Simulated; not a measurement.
**Fermi-contact shifts in LiMnPCO7**

Wanted: contact shifts and dipolar anisotropies of 7Li, 31P and 13C in paramagnetic LiMnPCO7 at 298 K.

Method: DFT, PBEsol+U, plane-wave PAW, default files (PAW set soft_2), collinear spin, scalar-relativistic.

## 1. Set-up

Symmetry: P2_1, No. 4, monoclinic system. Conventional cell: a = 5.160 Å, b = 6.218 Å, c = 8.695 Å, α = 90.00°, β = 93.54°, γ = 90.00°. Mn has 6 O at 1.88 to 1.95 Å nearest. Nearest to P lie 4 O at 1.54 to 1.55 Å. Nearest to O lie 1 P at 1.54 Å and 1 Mn at 1.93 Å and 1 Li at 2.27 Å. Nearest to O lie 1 P at 1.55 Å and 1 Mn at 1.89 Å. O has 1 C at 1.22 Å and 1 Li at 1.91 Å nearest. Nearest to O lie 1 P at 1.55 Å and 1 Mn at 1.92 Å and 1 Li at 2.46 Å. Farther neighbours and most contacts between anions are not listed.

The cell is a computed entry of the Materials Project; it need not be the form that is stable at ambient conditions. The atoms were relaxed beforehand at this level of theory at fixed cell, with all moments parallel.

## 2. The ferromagnetic state

The hyperfine field is read from the state with all Mn moments parallel, which stands for the saturated paramagnet. A Hubbard U holds the open shell closer to the ion than the plain functional does, which changes how much spin reaches the ligands.

File input.yaml:

```yaml
crystal:
  lattice:
    - [5.15973, 0.0, 0.0]
    - [0.0, 6.218402, 0.0]
    - [-0.536939, 0.0, 8.678073]
  atoms:
    - { symbol: Mn, position: [0.7873848477, 0.260436851, 0.6568463515], spin: 3.0 }
    - { symbol: Mn, position: [0.2126151523, 0.760436851, 0.3431536485], spin: 3.0 }
    - { symbol: P, position: [0.726707019, 0.7639632168, 0.567639602] }
    - { symbol: P, position: [0.273292981, 0.2639632168, 0.432360398] }
    - { symbol: O, position: [0.1326625944, 0.2724302436, 0.5840181773] }
    - { symbol: O, position: [0.429692437, 0.7552525591, 0.5261483971] }
    - { symbol: O, position: [0.6880765835, 0.1974711864, 0.0591819624] }
    - { symbol: O, position: [0.3119234165, 0.6974711864, 0.9408180376] }
    - { symbol: O, position: [0.570307563, 0.2552525591, 0.4738516029] }
    - { symbol: O, position: [0.1899370509, 0.0677339813, 0.3311957477] }
    - { symbol: O, position: [0.9509638714, 0.2582186168, 0.8650456162] }
    - { symbol: O, position: [0.7957037176, 0.9583264621, 0.6718955865] }
    - { symbol: O, position: [0.8673374056, 0.7724302436, 0.4159818227] }
    - { symbol: O, position: [0.8100629491, 0.5677339813, 0.6688042523] }
    - { symbol: O, position: [0.4628725923, 0.7641975843, 0.1856309385] }
    - { symbol: O, position: [0.5371274077, 0.2641975843, 0.8143690615] }
    - { symbol: O, position: [0.0490361286, 0.7582186168, 0.1349543838] }
    - { symbol: O, position: [0.2042962824, 0.4583264621, 0.3281044135] }
    - { symbol: C, position: [0.7236554677, 0.2395923199, 0.9248258952] }
    - { symbol: C, position: [0.2763445323, 0.7395923199, 0.0751741048] }
    - { symbol: Li, position: [0.2265910495, 0.4655759787, 0.8020966756] }
    - { symbol: Li, position: [0.7734089505, 0.9655759787, 0.1979033244] }
magnetization:
  spin_polarized: true
kpoints:
  mp_grid: { grid: [5, 4, 3] }
scf:
  lower_state_search: "off"
  occupations: { method: fermi_dirac, width: 0.02 }
hamiltonian:
  xc: pbesol
  hubbard: [{ species: Mn, l: d, u_eff: 3.9 }]
output:
  efg:
    contact_densities: true
    quadrupole_moments_barn: { Mn: 0.33, O: -0.02558, Li: -0.0401 }
  forces: false
  write_density: true
  write_potential: true
  elf: true
  volumetric_format: npy
```

Command:

```
$ dft run input.yaml --threads 8 --pin off --max-ram 16384MiB --backend cpu --events-out ev --progress --plain --runs-dir out
```

Numbers of over 12 decimals in the logs are rounded to 6 here.

What it wrote:

```text
[a pick of lines, long numbers rounded; other set-up, energy and force rows are left out]
Functional definition: PBEsol
Crystal: 22 atoms, lattice volume = 278.438 Å³
Basis set: ecut = 420 eV, 5467 PW (Γ)
Symmetry: 2 space group operations
Magnetic group: BNS 4.7 (UNI 14), of the structure as read, at distance tolerance 6.5e-5 Å
k-points: 24 of 60 (time reversal used)
Functional: x = pbesol(κ = 0.804, μ = 0.123457), c = pbesol(β = 0.046)
SCF iter   1: F=—  HF=-18017.259536 eV  |F-HF|=—  |Δ(HF+E_count)|=         —  Δρ=2.74e-1 (↑1.58e-1 ↓2.74e-1)  dr2=8.43e2  dr2_m=1.17e1  M=2.007 μB ∫|m|=2.524 μB  β_m=0.30  ethr=3.10e-3  ⟨swp⟩=6.8  Hψ=20602  notcnv=0  defer=158
preconditioner: auto → Kerker (q_TF=auto, 2.427 Å⁻¹)  [metal: Δε(μ)=0.006 eV  Ē_g=15.440 eV  σ=0.020 eV  W_gap=0.07  n_scr=62 (ndim 8)  ℏωp=24.2 eV  f_vac=0.145  D(μ)=13.46/eV (n_scr^D=120)]
SCF iter   2: F=—  HF=-17986.925546 eV  |F-HF|=—  |Δ(HF+E_count)|=    3.03e1  Δρ=1.06e-1 (↑1.06e-1 ↓1.03e-1)  dr2=8.45e1  dr2_m=8.49e-1  M=6.000 μB ∫|m|=6.554 μB  β_m=0.30  ethr=3.10e-3  ⟨swp⟩=5.7  Hψ=13340  notcnv=0  defer=838
preconditioner: auto → Resta (q_TF=auto, 2.427 Å⁻¹)  ε∞=3.2  [insulator: Δε(μ)=1.517 eV  Ē_g=16.190 eV  σ=0.020 eV  W_gap=1.00  n_scr=62 (ndim 8)  ℏωp=24.2 eV  f_vac=0.117  D(μ)=0.00/eV (n_scr^D=0)  ε∞_Penn≈3.2]
SCF iter   3: F=—  HF=-17972.634208 eV  |F-HF|=—  |Δ(HF+E_count)|=    1.43e1  Δρ=6.16e-2 (↑4.96e-2 ↓6.16e-2)  dr2=2.38e1  dr2_m=5.95e-1  M=6.000 μB ∫|m|=6.873 μB  β_m=0.30  ethr=3.10e-3  ⟨swp⟩=4.0  Hψ=9282  notcnv=0  defer=960
SCF iter   4: F=—  HF=-17969.170272 eV  |F-HF|=—  |Δ(HF+E_count)|=    3.46e0  Δρ=2.70e-2 (↑2.70e-2 ↓2.27e-2)  dr2=4.25e0  dr2_m=6.69e-1  M=6.000 μB ∫|m|=7.272 μB  β_m=0.32  ethr=3.10e-3  ⟨swp⟩=3.7  Hψ=9460  notcnv=0  defer=864
SCF iter   5: F=—  HF=-17969.013731 eV  |F-HF|=—  |Δ(HF+E_count)|=   1.57e-1  Δρ=2.32e-2 (↑1.41e-2 ↓2.32e-2)  dr2=1.75e0  dr2_m=3.58e-1  M=6.000 μB ∫|m|=7.310 μB  β_m=0.51  ethr=3.08e-3  ⟨swp⟩=2.4  Hψ=5346  notcnv=0  defer=846
SCF iter   6: F=—  HF=-17969.343192 eV  |F-HF|=—  |Δ(HF+E_count)|=   3.29e-1  Δρ=8.17e-3 (↑8.17e-3 ↓5.93e-3)  dr2=3.01e-1  dr2_m=6.92e-2  M=6.000 μB ∫|m|=7.540 μB  β_m=0.53  ethr=1.26e-3  ⟨swp⟩=3.0  Hψ=7839  notcnv=0  defer=846
SCF iter   7: F=—  HF=-17969.359058 eV  |F-HF|=—  |Δ(HF+E_count)|=   1.59e-2  Δρ=1.99e-3 (↑1.99e-3 ↓1.95e-3)  dr2=3.40e-2  dr2_m=2.79e-3  M=6.000 μB ∫|m|=7.612 μB  β_m=0.63  ethr=2.18e-4  ⟨swp⟩=2.5  Hψ=7556  notcnv=0  defer=864
SCF iter   8: F=—  HF=-17969.374085 eV  |F-HF|=—  |Δ(HF+E_count)|=   1.50e-2  Δρ=1.49e-3 (↑1.49e-3 ↓9.51e-4)  dr2=1.41e-2  dr2_m=9.17e-4  M=6.000 μB ∫|m|=7.651 μB  β_m=0.62  ethr=2.46e-5  ⟨swp⟩=3.0  Hψ=7216  notcnv=0  defer=864
SCF iter   9: F=—  HF=-17969.378181 eV  |F-HF|=—  |Δ(HF+E_count)|=   4.10e-3  Δρ=8.66e-4 (↑8.66e-4 ↓4.23e-4)  dr2=4.46e-3  dr2_m=3.45e-4  M=6.000 μB ∫|m|=7.668 μB  β_m=0.78  ethr=1.02e-5  ⟨swp⟩=2.0  Hψ=6861  notcnv=0  defer=864
SCF iter  10: F=—  HF=-17969.382052 eV  |F-HF|=—  |Δ(HF+E_count)|=   3.87e-3  Δρ=4.22e-4 (↑4.22e-4 ↓3.15e-4)  dr2=1.44e-3  dr2_m=3.14e-5  M=6.000 μB ∫|m|=7.701 μB  β_m=0.78  ethr=3.23e-6  ⟨swp⟩=2.1  Hψ=6159  notcnv=0  defer=862
SCF iter  11: F=—  HF=-17969.382075 eV  |F-HF|=—  |Δ(HF+E_count)|=   2.26e-5  Δρ=1.45e-4 (↑1.45e-4 ↓1.44e-4)  dr2=1.95e-4  dr2_m=5.47e-6  M=6.000 μB ∫|m|=7.703 μB  β_m=0.70  ethr=1.05e-6  ⟨swp⟩=2.0  Hψ=5859  notcnv=0  defer=862
SCF iter  12: F=—  HF=-17969.382074 eV  |F-HF|=—  |Δ(HF+E_count)|=   8.76e-7  Δρ=5.67e-5 (↑3.99e-5 ↓5.67e-5)  dr2=1.72e-5  dr2_m=1.17e-6  M=6.000 μB ∫|m|=7.704 μB  β_m=0.85  ethr=1.41e-7  ⟨swp⟩=2.8  Hψ=6091  notcnv=0  defer=862
SCF iter  13: F=—  HF=-17969.382036 eV  |F-HF|=—  |Δ(HF+E_count)|=   3.83e-5  Δρ=4.51e-5 (↑4.51e-5 ↓3.16e-5)  dr2=1.09e-5  dr2_m=9.48e-7  M=6.000 μB ∫|m|=7.706 μB  β_m=0.74  ethr=1.24e-8  ⟨swp⟩=2.8  Hψ=6499  notcnv=0  defer=862
SCF iter  14: F=—  HF=-17969.382037 eV  |F-HF|=—  |Δ(HF+E_count)|=   8.16e-7  Δρ=1.65e-5 (↑1.58e-5 ↓1.65e-5)  dr2=1.96e-6  dr2_m=1.81e-7  M=6.000 μB ∫|m|=7.706 μB  β_m=0.72  ethr=7.88e-9  ⟨swp⟩=2.1  Hψ=6472  notcnv=0  defer=862
SCF iter  15: F=—  HF=-17969.382037 eV  |F-HF|=—  |Δ(HF+E_count)|=   6.59e-7  Δρ=6.07e-6 (↑5.00e-6 ↓6.07e-6)  dr2=1.61e-7  dr2_m=4.42e-8  M=6.000 μB ∫|m|=7.707 μB  β_m=0.84  ethr=1.42e-9  ⟨swp⟩=2.1  Hψ=6295  notcnv=0  defer=862
SCF iter  16: F=—  HF=-17969.382038 eV  |F-HF|=—  |Δ(HF+E_count)|=   1.95e-7  Δρ=5.02e-6 (↑5.02e-6 ↓4.32e-6)  dr2=1.57e-7  dr2_m=1.24e-8  M=6.000 μB ∫|m|=7.707 μB  β_m=0.71  ethr=7.25e-11  ⟨swp⟩=18.3  Hψ=25499  notcnv=0
SCF iter  17: F=-17969.382038 eV  HF=-17969.382038 eV  |F-HF|=4.30e-9  |Δ(HF+E_count)|=   7.85e-9  Δρ=1.98e-6 (↑1.98e-6 ↓1.03e-6)  dr2=1.60e-8  dr2_m=2.22e-9  M=6.000 μB ∫|m|=7.707 μB  ethr=7.25e-11  ⟨swp⟩=1.0  Hψ=10898  notcnv=0
SCF 1 converged in 17 iterations: F = -17969.382038 eV  dr2 = 1.60e-8
SCF converged after 17 iterations
Magnetization: 6.0000 μB (72.0000 up, 66.0000 down)
Absolute magnetization: 7.7367 μB (∫|ρ↑−ρ↓|, with the PAW one-centre terms)
[...]
atom   4  P  V_zz =    -0.891504   η = 0.5373   by run symmetry: allowed
            electrostatic potential = -1486.404344 V   contact ρ = 15949.503476 e/Å³   contact ρ_s (e/Å³): all electrons +0.425547, valence +0.417091
  atom   5  O  V_zz =   +10.413109   η = 0.5896   by run symmetry: allowed   C_q = -6.4407 MHz
            electrostatic potential = -617.436384 V   contact ρ = 2142.452121 e/Å³   contact ρ_s (e/Å³): all electrons +0.271903, valence +0.248249
  atom   6  O  V_zz =   +10.637170   η = 0.5103   by run symmetry: allowed   C_q = -6.5793 MHz
            electrostatic potential = -617.340999 V   contact ρ = 2142.631752 e/Å³   contact ρ_s (e/Å³): all electrons +0.079757, valence +0.088610
  atom   7  O  V_zz =    -9.975304   η = 0.7727   by run symmetry: allowed   C_q = +6.1699 MHz
            electrostatic potential = -617.744694 V   contact ρ = 2143.301175 e/Å³   contact ρ_s (e/Å³): all electrons -0.015922, valence -0.099889
  atom   8  O  V_zz =    -9.975304   η = 0.7727   by run symmetry: allowed   C_q = +6.1699 MHz
            electrostatic potential = -617.744694 V   contact ρ = 2143.301175 e/Å³   contact ρ_s (e/Å³): all electrons -0.015922, valence -0.099889
  atom   9  O  V_zz =   +10.637170   η = 0.5103   by run symmetry: allowed   C_q = -6.5793 MHz
            electrostatic potential = -617.340999 V   contact ρ = 2142.631752 e/Å³   contact ρ_s (e/Å³): all electrons +0.079757, valence +0.088610
  atom  10  O  V_zz =   +11.051215   η = 0.4505   by run symmetry: allowed   C_q = -6.8354 MHz
            electrostatic potential = -617.400095 V   contact ρ = 2142.581532 e/Å³   contact ρ_s (e/Å³): all electrons -0.063475, valence -0.118497
  atom  11  O  V_zz =    -9.118818   η = 0.9770   by run symmetry: allowed   C_q = +5.6402 MHz
            electrostatic potential = -616.886606 V   contact ρ = 2144.493038 e/Å³   contact ρ_s (e/Å³): all electrons +0.153490, valence -0.031164
  atom  12  O  V_zz =   +11.301587   η = 0.4215   by run symmetry: allowed   C_q = -6.9903 MHz
            electrostatic potential = -617.596055 V   contact ρ = 2142.798134 e/Å³   contact ρ_s (e/Å³): all electrons -0.050007, valence -0.095052
  atom  13  O  V_zz =   +10.413109   η = 0.5896   by run symmetry: allowed   C_q = -6.4407 MHz
            electrostatic potential = -617.436384 V   contact ρ = 2142.452121 e/Å³   contact ρ_s (e/Å³): all electrons +0.271903, valence +0.248249
  atom  14  O  V_zz =   +11.051215   η = 0.4505   by run symmetry: allowed   C_q = -6.8354 MHz
            electrostatic potential = -617.400095 V   contact ρ = 2142.581532 e/Å³   contact ρ_s (e/Å³): all electrons -0.063475, valence -0.118497
  atom  15  O  V_zz =    -9.650579   η = 0.8950   by run symmetry: allowed   C_q = +5.9691 MHz
            electrostatic potential = -616.816915 V   contact ρ = 2144.523351 e/Å³   contact ρ_s (e/Å³): all electrons +0.146838, valence -0.033832
  atom  16  O  V_zz =    -9.650579   η = 0.8950   by run symmetry: allowed   C_q = +5.9691 MHz
            electrostatic potential = -616.816915 V   contact ρ = 2144.523351 e/Å³   contact ρ_s (e/Å³): all electrons +0.146838, valence -0.033832
  atom  17  O  V_zz =    -9.118818   η = 0.9770   by run symmetry: allowed   C_q = +5.6402 MHz
            electrostatic potential = -616.886606 V   contact ρ = 2144.493038 e/Å³   contact ρ_s (e/Å³): all electrons +0.153490, valence -0.031164
  atom  18  O  V_zz =   +11.301587   η = 0.4215   by run symmetry: allowed   C_q = -6.9903 MHz
            electrostatic potential = -617.596055 V   contact ρ = 2142.798134 e/Å³   contact ρ_s (e/Å³): all electrons -0.050007, valence -0.095052
  atom  19  C  V_zz =    +2.102418   η = 0.7127   by run symmetry: allowed
            electrostatic potential = -406.684835 V   contact ρ = 860.091183 e/Å³   contact ρ_s (e/Å³): all electrons +0.145172, valence +0.157039
  atom  20  C  V_zz =    +2.102418   η = 0.7127   by run symmetry: allowed
            electrostatic potential = -406.684835 V   contact ρ = 860.091183 e/Å³   contact ρ_s (e/Å³): all electrons +0.145172, valence +0.157039
  atom  21  Li V_zz =    -0.139907   η = 0.7559   by run symmetry: allowed   C_q = +0.1357 MHz
            electrostatic potential = -165.733855 V   contact ρ = 92.879884 e/Å³   contact ρ_s (e/Å³): all electrons +0.003299, valence +0.003220
  atom  22  Li V_zz =    -0.139907   η = 0.7559   by run symmetry: allowed   C_q = +0.1357 MHz
            electrostatic potential = -165.733855 V   contact ρ = 92.879884 e/Å³   contact ρ_s (e/Å³): all electrons +0.003299, valence +0.003220
--- Band table (eV; the first three rows and the last of 48) ---
  k-point 0 ↑: bands = ["-79.2914", "-79.2914", "-48.1280", "-48.1279", "-48.1042", "-48.1042", "-48.0352", "-48.0352", "-40.1529", "-40.1529", "-19.5445", "-19.5022", "-18.2413", "-17.9225", "-16.6823", "-16.6367", "-15.9569", "-15.9441", "-15.8667", "-15.6277", "-15.5790", "-15.5554", "-15.4123", "-15.3731", "-6.6358", "-6.1045", "-5.5138", "-5.3688", "-4.5352", "-4.4638", "-4.3835", "-4.1860", "-4.1545", "-4.0933" [...]
  k-point 1 ↑: bands = ["-79.2914", "-79.2914", "-48.1280", "-48.1279", "-48.1042", "-48.1042", "-48.0352", "-48.0352", "-40.1529", "-40.1529", "-19.5397", "-19.5069", "-18.2428", "-17.9220", "-16.6731", "-16.6436", "-15.9577", "-15.9432", "-15.8684", "-15.6275", "-15.5792", "-15.5555", "-15.4122", "-15.3732", "-6.6372", "-6.1009", "-5.5249", "-5.3504", "-4.5331", "-4.4192", "-4.3850", "-4.2438", "-4.1956", "-4.1129" [...]
  k-point 2 ↑: bands = ["-79.2914", "-79.2914", "-48.1280", "-48.1280", "-48.1042", "-48.1042", "-48.0352", "-48.0352", "-40.1529", "-40.1529", "-19.5371", "-19.5072", "-18.1825", "-17.9513", "-16.6807", "-16.6454", "-15.9550", "-15.9461", "-15.8501", "-15.6301", "-15.5843", "-15.5616", "-15.4437", "-15.4271", "-6.4425", "-6.0654", "-5.4418", "-5.3394", "-4.4646", "-4.3645", "-4.3642", "-4.1587", "-4.0892", "-4.0556" [...]
  k-point 23 ↓: bands = ["-75.6958", "-75.6958", "-44.7046", "-44.7046", "-44.5686", "-44.5686", "-44.4593", "-44.4593", "-40.1520", "-40.1520", "-19.5693", "-19.5693", "-18.0062", "-18.0062", "-16.7334", "-16.7334", "-16.1104", "-16.1104", "-15.7955", "-15.7955", "-15.6244", "-15.6244", "-15.3883", "-15.3883", "-5.7777", "-5.7777", "-5.2484", "-5.2484", "-4.2826", "-4.2826", "-3.7634", "-3.7634", "-3.5703", "-3.5703 [...]
Occupation matrices written to <dir>
[key lines of the parts left out:]
Free energy (F): -17969.382038 eV
Fermi energy:    2.767478 eV
```

Elapsed: 44 s, on 8 threads of Arm Neoverse V1, shared host; peak memory 2.1 GiB.

The cell holds 6.00 μB on 2 Mn, so S = 1.50. The contact field is B = (2μ₀/3) μB ρ_s, 7.769 T for 1 e/Å³, and A_iso = γB/(2πS) sums over all ions. The valence part leaves out the polarisation of the shells that the files keep in the core (H has none; for Li and Na most or all inner electrons count as valence):

```
site  atom  atoms in cell                                                links to Mn  field (T)  valence part (T)  A_iso (MHz)
  Li    21              2  2 Mn through links of 79 to 84° (2), 91° (1) and 122° (1)     0.0256            0.0250        0.283
   P     3              2                      4 Mn through links of 136 to 140° (4)       3.31              3.24         38.0
   C    19              2                              1 Mn through links of 91° (2)       1.13              1.22         8.05
O(1)     5              2                                   bonded to 1 Mn at 1.93 Å       2.11              1.93        -8.13
O(2)     6              2                                   bonded to 1 Mn at 1.89 Å      0.620             0.688        -2.39
O(3)     7              2                                         no Mn within 3.2 Å     -0.124            -0.776        0.476
O(4)    10              2                                   bonded to 1 Mn at 1.92 Å     -0.493            -0.921         1.90
O(5)    11              2                                   bonded to 1 Mn at 1.95 Å       1.19            -0.242        -4.59
O(6)    12              2                                   bonded to 1 Mn at 1.88 Å     -0.389            -0.738         1.50
O(7)    15              2                                   bonded to 1 Mn at 1.94 Å       1.14            -0.263        -4.39
```

Spin density in the ac plane at fractional y = 0.255, with atoms of Mn and P and O and C within 0.2 Å of it.

Ten even steps from '0' (-0.2 e/Å³) to '9' (5.3 e/Å³), each cell a mean:
```
00000000000000
00000000000000
00000000000000
00000000000000
00000000000000
00000000000100
00000000002410
00000000016941
00000000014620
00000000000100
00000000000000
00000000000000
00000000000000
00000000000000
00000000000000
00000000000000
00000000000000
00000000000000
00000000000000
00000000000000
00000000000000
00000000000000
00000000000000
```
Columns run along a (5.2 Å), rows up along c (8.7 Å). Atoms in or near the plane, at fractional coordinates: Mn at (0.79, 0.66), P at (0.27, 0.43), O at (0.13, 0.58), O at (0.57, 0.47), O at (0.95, 0.87), O at (0.54, 0.81), C at (0.72, 0.92).

(Part 1 of 2 ends here.)

[Logs are printed without paths, hosts, clocks, repeated set-up lines and the standing remarks that a program may print on its own settings, such as how far it seeks lower states.]

[Hosts, paths, dates, database ids (printed as entryN), source tags and the programs' standing remarks are cut or masked in the printed files.]
